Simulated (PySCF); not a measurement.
Gas-phase reaction: 2 TiCl4 + H2 + 2 NH = 2 TiCl3NH2 + Cl2

Energies from PySCF, thermal terms from the rigid-rotor harmonic-oscillator model, ideal gas at 1 bar. † marks an energy on the PBE0/def2-TZVP geometry and frequencies; other levels use their own. CCSD(T) freezes the core. 6-31G* has spherical d functions here. Open shells (unrestricted): NH (multiplicity 3); the rest are closed-shell singlets. B3LYP is the form with VWN-RPA correlation. TiCl3NH2: computed as isolated molecules; such fragments, hydroxides, amides, oligomers or adducts are transient or little studied in the gas. CCSD(T) isn't extrapolated to the basis-set limit. The harmonic model lacks anharmonicity and excited electronic states, which grow with temperature; levels with a mode under 35 cm⁻¹ are left out. Soft modes under 120 cm⁻¹ make the harmonic entropy rough for TiCl4, TiCl3NH2. Warning, large T1 diagnostic: TiCl4, TiCl3NH2 (CCSD(T)/def2-SVP†).

ΔH° and ΔS° at 298 K: B3LYP/6-31G* -472 kJ, -196 J/K; B3LYP/def2-TZVP† -479 kJ, -195 J/K; CCSD(T)/def2-SVP† -418 kJ, -195 J/K; HF/def2-TZVP† -164 kJ, -195 J/K; PBE/def2-TZVP† -529 kJ, -195 J/K; PBE0/def2-QZVP† -501 kJ, -195 J/K.

Q: With the heat capacities included, give log10 K (1 bar) at 600, 1200, 1600, 2000, 2500 K from B3LYP/6-31G*, B3LYP/def2-TZVP†, CCSD(T)/def2-SVP†, HF/def2-TZVP†, PBE/def2-TZVP†, PBE0/def2-QZVP†.

A: 
```
T (K)  B3LYP/6-31G*  B3LYP/def2-TZVP†  CCSD(T)/def2-SVP†  HF/def2-TZVP†  PBE/def2-TZVP†  PBE0/def2-QZVP†
-----  ------------  ----------------  -----------------  -------------  --------------  ---------------
600            30.7              31.4               26.1            4.0            35.8             33.3
1200           10.1              10.5                7.9           -3.2            12.7             11.4
1600            5.0               5.3                3.4           -5.0             7.0              6.0
2000            2.0               2.3                0.7           -5.9             3.6              2.9
2500           -0.4              -0.1               -1.4           -6.7             0.9              0.3
```
